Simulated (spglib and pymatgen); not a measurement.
## Ta$_{5}$S$_{8}$ in C2/m

```cif
data_S16Ta10
_chemical_formula_sum 'Ta10 S16'
_space_group_name_H-M_alt 'C2/m'
_space_group_IT_number 12
_space_group_name_Hall '-C 2y'
_cell_length_a 25.97232
_cell_length_b 3.26882
_cell_length_c 5.77359
_cell_angle_alpha 90.000
_cell_angle_beta 101.537
_cell_angle_gamma 90.000
loop_
_space_group_symop_operation_xyz
  'x, y, z'
  '-x, -y, -z'
  '-x, y, -z'
  'x, -y, z'
  'x+1/2, y+1/2, z'
  '-x+1/2, -y+1/2, -z'
  '-x+1/2, y+1/2, -z'
  'x+1/2, -y+1/2, z'
loop_
_atom_site_label
_atom_site_type_symbol
_atom_site_symmetry_multiplicity
_atom_site_Wyckoff_symbol
_atom_site_fract_x
_atom_site_fract_y
_atom_site_fract_z
_atom_site_occupancy
Ta1 Ta 4 i 0.37400 0.00000 0.36765 1
Ta2 Ta 4 i 0.12709 0.00000 0.12503 1
Ta3 Ta 2 a 0.00000 0.00000 0.00000 1
S1 S 4 i 0.06272 0.00000 0.73829 1
S2 S 4 i 0.06204 0.50000 0.24230 1
S3 S 4 i 0.31281 0.00000 0.64824 1
S4 S 4 i 0.31203 0.50000 0.14890 1
```

Task: Decompose the zone-centre vibrations into irreducible representations and say which are IR or Raman active.

Result: Point group 2/m, 13 atoms in the primitive cell, 39 modes. Γ = 12Ag + 6Bg + 7Au + 14Bu. Acoustic: Au + 2Bu. IR active: 6Au + 12Bu. Raman active: 12Ag + 6Bg. Silent: none. (Labels as in phonopy's character tables, standard setting.)

Coordinates from mp-1218017 of the Materials Project (computed, not measured). By spglib and pymatgen, symprec 0.01 Å.
